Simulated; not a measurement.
# NiO in F-43m

Space group F-43m (No. 216); a = b = c = 4.4442 Å, α = β = γ = 90.00°

| atom | site | symmetry | x | y | z |
|---|---|---|---|---|---|
| O | 4d | -43m | 0.7500 | 0.7500 | 0.7500 |
| Ni | 4a | -43m | 0.0000 | 0.0000 | 0.0000 |

In the conventional cell, repeated periodically, the O atom at (0.7500, 0.7500, 0.7500) of the first cell is replaced by Sc; no atom relaxes.

Which space group has the crystal after this change?

Cubic, point group -43m (order 24, from 24), Pearson symbol cP8. (No energy is implied.) Sites in one of the equivalent settings:

Space group P-43m (No. 215); a = b = c = 4.4442 Å, α = β = γ = 90.00°

```csv
atom,site,symmetry,x,y,z
O,3d,-42.m,0.0000,0.0000,0.5000
Ni,4e,.3m,0.7500,0.7500,0.7500
Sc,1b,-43m,0.5000,0.5000,0.5000
```

Cell and atoms are relaxed ones (HSE06, magnetic, in a state not proven the lowest, no dispersion term). These elements were put into this structure type; it need not be a real phase. Analysis: spglib and pymatgen, 0.01 Å.
